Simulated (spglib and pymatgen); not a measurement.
Er5Ga3: one structure

```
CELL_PARAMETERS angstrom
      8.48225     0.00000     0.00000
     -4.24113     7.34584     0.00000
      0.00000     0.00000     6.46238
ATOMIC_POSITIONS crystal
  Er 0.00000 0.74740 0.75000
  Er 0.00000 0.25260 0.25000
  Er 0.25260 0.00000 0.25000
  Er 0.74740 0.00000 0.75000
  Er 0.25260 0.25260 0.75000
  Er 0.74740 0.74740 0.25000
  Er 0.33333 0.66667 0.50000
  Er 0.66667 0.33333 0.50000
  Er 0.66667 0.33333 0.00000
  Er 0.33333 0.66667 0.00000
  Ga 0.39456 0.00000 0.75000
  Ga 0.60544 0.00000 0.25000
  Ga 0.39456 0.39456 0.25000
  Ga 0.60544 0.60544 0.75000
  Ga 0.00000 0.39456 0.75000
  Ga 0.00000 0.60544 0.25000
```

Problem. Write the same structure as an XYZ file.

Solution. 
```xyz
16
Lattice="8.4823 0.0000 0.0000 -4.2411 7.3458 0.0000 0.0000 0.0000 6.4624" Properties=species:S:1:pos:R:3 pbc="T T T"
Er    -3.1698     5.4903     4.8468
Er    -1.0713     1.8556     1.6156
Er     2.1426     0.0000     1.6156
Er     6.3396     0.0000     4.8468
Er     1.0713     1.8556     4.8468
Er     3.1698     5.4903     1.6156
Er     0.0000     4.8972     3.2312
Er     4.2411     2.4486     3.2312
Er     4.2411     2.4486     0.0000
Er     0.0000     4.8972     0.0000
Ga     3.3468     0.0000     4.8468
Ga     5.1355     0.0000     1.6156
Ga     1.6734     2.8984     1.6156
Ga     2.5677     4.4475     4.8468
Ga    -1.6734     2.8984     4.8468
Ga    -2.5677     4.4475     1.6156
```

Structure: Materials Project mp-11368, relaxed with DFT. Analysis: spglib and pymatgen, 0.01 Å.
